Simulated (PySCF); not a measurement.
Gas-phase reaction: 3 HBNH ⇌ B + 2 BH₃ + 3 N

Energies from PySCF, thermal terms from the rigid-rotor harmonic-oscillator model, ideal gas at 1 bar. † marks an energy on the PBE0/def2-TZVP geometry and frequencies; other levels use their own. Open shells (unrestricted): B (multiplicity 2), N (multiplicity 4); the rest are closed-shell singlets. Spin-orbit splitting is ignored; it lowers the true energy and changes the entropy of B. B3LYP is the form with VWN-RPA correlation. HBNH: computed as isolated molecules; such fragments, hydroxides, amides, oligomers or adducts are transient or little studied in the gas.

PBE0/def2-TZVP gives ΔH°(298 K) = 2056 kJ.

Task: What do PBE0/def2-QZVP†, ωB97X-V/def2-TZVP†, B3LYP/def2-TZVP† give?

Result: PBE0/def2-QZVP†: 2068 kJ; ωB97X-V/def2-TZVP†: 2034 kJ; B3LYP/def2-TZVP†: 2064 kJ. For scale, ΔH°(298 K) is 2056 kJ at this level, 2070 kJ at ωB97M-V/def2-TZVP†, and runs from 1040 to 3278 kJ over the 20 levels computed († marks an energy on the PBE0/def2-TZVP geometry).
